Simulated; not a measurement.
# BaNaLaWO6 (F-43m): the dielectric response by several routes, part 2 of 2

How strongly does BaNaLaWO6 (F-43m) screen? Routes: perturbation theory, a sum over states and the RPA step of G0W0.

Linear response on PBE, plane waves, PAW. Known limits of the many-body steps: not at the basis limit; f levels unsure; no spin-orbit coupling.

So far. Step 2 (Response to a homogeneous field): One over ε∞ averages 0.22, near the quarter of exact exchange in PBE0. Step 3 (Independent-particle spectrum): The sum gives ε∞ = 4.99 without local fields.

### 3. Independent-particle spectrum (continued)

Level of this step: independent-particle optics on PBE, plane waves, PAW; PAW set soft_1.

The loss function, xx=yy=zz has structure finer than the step of the table below, so its rows give means over 1 eV, whole bins alone (the curve runs from 0 to 25 eV). Peaks (eV: height): 12.0: 0.948, 18.0: 0.708, 23.0: 1.37, 24.6: 1.16.

Independent particles, no local fields, Gaussian width 0.2 eV. Loss function, xx=yy=zz against photon energy; means over each step:

| photon energy (eV) | loss function, xx=yy=zz |
| --- | --- |
| 2 | 1.1e-5 |
| 3 | 0.00706 |
| 4 | 0.0601 |
| 5 | 0.196 |
| 6 | 0.132 |
| 7 | 0.191 |
| 8 | 0.191 |
| 9 | 0.221 |
| 10 | 0.315 |
| 11 | 0.549 |
| 12 | 0.799 |
| 13 | 0.628 |
| 14 | 0.357 |
| 15 | 0.352 |
| 16 | 0.259 |
| 17 | 0.237 |
| 18 | 0.493 |
| 19 | 0.313 |
| 20 | 0.597 |
| 21 | 0.985 |
| 22 | 1.09 |
| 23 | 1.23 |
| 24 | 1.03 |

Independent particles, no local fields, Gaussian width 0.2 eV. The ε₁, xx=yy=zz by photon energy:

photon energy (eV), ε₁, xx=yy=zz and a bar from the least value:
```
        0       4.95 ##################
        1       5.07 ###################
        2       5.54 ####################
        3       7.20 ##########################
        4       8.52 ##############################
        5       1.71 #######
        6       3.47 #############
        7       2.07 #########
        8       2.52 ##########
        9       1.36 ######
       10      -0.54 
       11      -0.09 #
       12       0.27 ###
       13       0.71 ####
       14       1.39 ######
       15       1.43 #######
       16       1.80 ########
       17       2.42 ##########
       18       0.22 ###
       19       0.47 ###
       20      -0.47 
       21      -0.26 #
       22       0.10 ##
       23       0.17 ##
       24       0.34 ###
       25       0.09 ##
```

### 4. RPA screening from the G0W0 run

Now the one-shot GW correction: screening in the RPA, then the self-energy of the levels asked for. This step takes PAW set soft_1 files.

This step: G0W0 on PBE, plane waves, PAW; PAW set soft_1.

input.yaml

```yaml
crystal:
  lattice:
    - [0.0, 4.32373871, 4.32373871]
    - [4.32373871, 0.0, 4.32373871]
    - [4.32373871, 4.32373871, 0.0]
  atoms:
    - { symbol: Na, position: [0.75, 0.75, 0.75] }
    - { symbol: Ba, position: [0.25, 0.25, 0.25] }
    - { symbol: La, position: [0.0, 0.0, 0.0] }
    - { symbol: W, position: [0.5, 0.5, 0.5] }
    - { symbol: O, position: [0.7244845028, 0.2755154972, 0.2755154972] }
    - { symbol: O, position: [0.2755154972, 0.7244845028, 0.7244845028] }
    - { symbol: O, position: [0.7244845028, 0.7244845028, 0.2755154972] }
    - { symbol: O, position: [0.2755154972, 0.2755154972, 0.7244845028] }
    - { symbol: O, position: [0.2755154972, 0.7244845028, 0.2755154972] }
    - { symbol: O, position: [0.7244845028, 0.2755154972, 0.7244845028] }
kpoints:
  mp_grid: { grid: [4, 4, 4] }
hamiltonian:
  xc: pbe
  pseudopotentials: { kind: paw, paw: { folder: soft_1 } }
scf:
  occupations: { method: fixed }
gw:
  n_empty_bands: 886
  ecut_chi: 180.0
  qp_bands: [v3, c3]
  qp_kpoints: band_edges
  screening: { model: contour_deformation }
```

Run with:

```bash
> dft run input.yaml --threads 2 --pin off --max-ram 92160MiB --backend cuda --events-out ev --progress --plain --runs-dir out --devices 1 --max-vram 13GiB
```

Numbers of over 12 decimals in the logs are rounded to 6 here.

Log:

```text
GPUs: using 1 of 1 available (devices: 1).
[...]
GPU FFT provider: cuFFT
GPU libraries: cuBLAS 13.8.2, cuFFT 12.4.0, cuSOLVER 12.3.4
Crystal: 10 atoms, lattice volume = 161.662 Å³
Basis set: ecut = 420 eV, 3143 PW (Γ)
Bands: 50, of which v1, the nominal top of the filled ones, is band 40 counted from 1 (39 counted from 0)
Symmetry: 24 space group operations
[...]
k-points: 8 of 64 (time reversal used)
[...]
1    39      7.1976   -25.1809     4.3806   -20.1500  0.7175     6.5390     6.5474  root
[...]
7    40      7.1357   -25.2054     4.3433   -20.1951  0.7200     6.4599     6.4688  root
     7    41     10.5801   -14.0150    -4.5331   -19.3221  0.7734    11.3625    11.3541  root
     7    42     10.7318   -14.9219    -4.5266   -20.2716  0.7660    11.5647    11.5548  root
     7    43     11.3392   -16.5252    -4.6480   -22.0118  0.7473    12.1901    12.1778  root
[key lines of the parts left out:]
SCF converged after 11 iterations
Free energy (F): -27488.223744 eV
Fermi energy:    7.361232 eV
```

It took 83 s on 1 × NVIDIA H100 80GB HBM3 (shared by 6 runs) with 2 threads of AMD EPYC 7R13 (Zen 3), shared host; peak memory 2.9 GiB; 2.4 min of CPU time.

This step gave:

```
bands summed                                 : 926
RPA ε∞ on this mesh (eigenvalues)            : 4.374, 4.374, 4.374
plane waves in the screening matrix          : 893
G0W0 gap on the mesh                         : 3.744 eV
k of the valence top                         : 0, 0, 0
k of the conduction bottom                   : 0, -0.5, -0.5
starting gap on the mesh                     : 2.524 eV
least direct G0W0 gap on the computed points : 3.771 eV
```

The gap on the mesh goes from 2.52 eV to 3.74 eV, a correction of +1.22 eV. Between the two edge states, bare exchange in place of the xc potential would open the gap by 10.02 eV, and correlation takes back 8.80 eV.

Mean over the mesh in bins of 0.25 1/Å. Table of static inverse dielectric function, diagonal by length of q+G:

| length of q+G (Å⁻¹) | static inverse dielectric function, diagonal |
| --- | --- |
| 0.34 | 0.258 |
| 0.57 | 0.301 |
| 0.77 | 0.348 |
| 1.27 | 0.482 |
| 1.51 | 0.546 |
| 1.75 | 0.607 |
| 2.00 | 0.660 |
| 2.49 | 0.746 |
| 2.75 | 0.783 |
| 2.99 | 0.812 |
| 3.24 | 0.838 |
| 3.75 | 0.877 |
| 3.99 | 0.892 |
| 4.25 | 0.906 |
| 4.50 | 0.918 |
| 5.00 | 0.938 |
| 5.25 | 0.947 |
| 5.50 | 0.955 |
| 5.75 | 0.962 |
| 6.24 | 0.973 |
| 6.50 | 0.977 |
| 6.75 | 0.981 |

### 5. The values together

Times are wall times on 1 × NVIDIA H100 80GB HBM3 (shared by 6 runs) with 2 threads of AMD EPYC 7R13 (Zen 3), shared host, good to a factor of about two.

```csv
method,mesh,"ε∞, low",middle,high,mean,time
perturbation theory (local fields and xc kernel),4×4×4 (response on 64 points),4.59,4.59,4.59,4.59,43 s
sum over states (no local fields),6×6×6,4.99,4.99,4.99,4.99,29 s
"RPA with local fields, on the GW mesh",4×4×4,4.37,4.37,4.37,4.37,83 s
```

### 6. What came out

| Property | Result |
| --- | --- |
| perturbation theory (local fields and xc kernel) | 4.59, 4.59, 4.59 |
| sum over states (no local fields) | 4.99, 4.99, 4.99 |
| RPA with local fields, on the GW mesh | 4.37, 4.37, 4.37 |

In words: Mean Born effective charge: Na1 1.22, Ba2 2.74, La3 5.28, W4 8.15, O5 -2.90 e. Distinct peaks of the ε₂, xx=yy=zz stand at 4.3, 6.5, 9.1, 17.4 and 19.0 eV; the one at 4.3 eV is strongest. The most distinct maxima of the loss function, xx=yy=zz lie at 12.0, 18.0, 23.0 and 24.6 eV, the highest at 23 eV. The sum without local fields gives 4.99 in the mean against 4.59 by perturbation theory; local fields lower ε∞ and the xc kernel gives part of it back, though the sum also carries the error of its own mesh. The RPA values on the 4×4×4 mesh average 0.95 times those of perturbation theory (means 4.37 and 4.59). Without the xc kernel RPA should lie a little lower, as the mean does. PBE usually puts the gap too low, which tends to raise ε∞. Ions are clamped, so the lattice part of the static constant is not in these numbers.

[Paths, hosts, dates, memory and timing lines, banners, echoed tables and standing remarks are left out of the program output.]

[Logs are printed without paths, hosts, clocks, repeated set-up lines and the standing remarks that a program may print on its own settings, such as how far it seeks lower states.]

[Runs of the session that timed out or met a known fault of the program may be left out.]

[Cells called generated may have been cut or substituted from an entry of the Crystallography Open Database or the Materials Project.]

[Hosts, paths, dates, database ids (printed as entryN), source tags and the programs' standing remarks are cut or masked in the printed files.]
